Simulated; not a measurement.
A run for the program: U-wB97X-V/cc-pV(T+d)Z on H4Si2 (SMILES [SiH2]=[SiH2]), a point of a bond scan (R = 5.829 Å). Files ending in .json are basis or fitting sets from the Basis Set Exchange.

Input for the program:
```yaml
crystal:
  periodic: [false, false, false]
  atoms:
    - {symbol: Si, position_ang: [-1.06324955, -0.03368643, 0.18321606]}
    - {symbol: Si, position_ang: [4.67829802, 0.14822029, -0.80615066]}
    - {symbol: H, position_ang: [-1.87855913, 1.17243647, -0.07377181]}
    - {symbol: H, position_ang: [-1.80226870, -1.28606454, -0.08306329]}
    - {symbol: H, position_ang: [5.49360760, -1.05790261, -0.54916279]}
    - {symbol: H, position_ang: [5.41731717, 1.40059840, -0.53987131]}
basis:
  gaussian:
    orbitals: cc-pV_T+d_Z.json
hamiltonian:
  xc: {name: wB97X-V}
magnetization: {spin_polarized: true, initial_magnetization: 0}
```

Program output:

```
WARN dft: RAYON_NUM_THREADS=2 ignored (pool sized by the plan → 2); use --threads N
Functional definition: wB97X-V
integrals: 0.06 GiB planned
874 factors; their error is unknown
integrals: 0.09 GiB planned
188 factors; integrals over basis functions are off by at most 5.5e-5 eV
mean field: 0.67 GiB planned
mean field evaluation 1: about -15812.6067 eV, gradient 6.4e0 eV
mean field evaluation 2: about -15812.9099 eV, gradient 1.4e0 eV
mean field evaluation 4: about -15812.9338 eV, gradient 1.2e-1 eV
mean field evaluation 8: about -15813.0121 eV, gradient 1.7e-2 eV
mean field evaluation 16: about -15813.0121 eV, gradient 8.6e-6 eV
mean field evaluation 32: about -15813.0219 eV, gradient 1.8e-5 eV
mean field -15813.02190666 eV, -581.1178366184 hartree, gradient 5.9e-6 eV, S^2 0.257033; 7 other end points of the search recorded, 0 dependent functions left out
reference -15813.02190479 eV, -581.1178365498 hartree; 16, 16 occupied and 118, 118 virtual orbitals, 874 factors
Total energy: -15813.02190479 eV, -581.1178365498 hartree
```

The run converged. Its determinant has ⟨S²⟩ = 0.26, a mixture of spin states.

Cost: roughly 40 core-seconds.
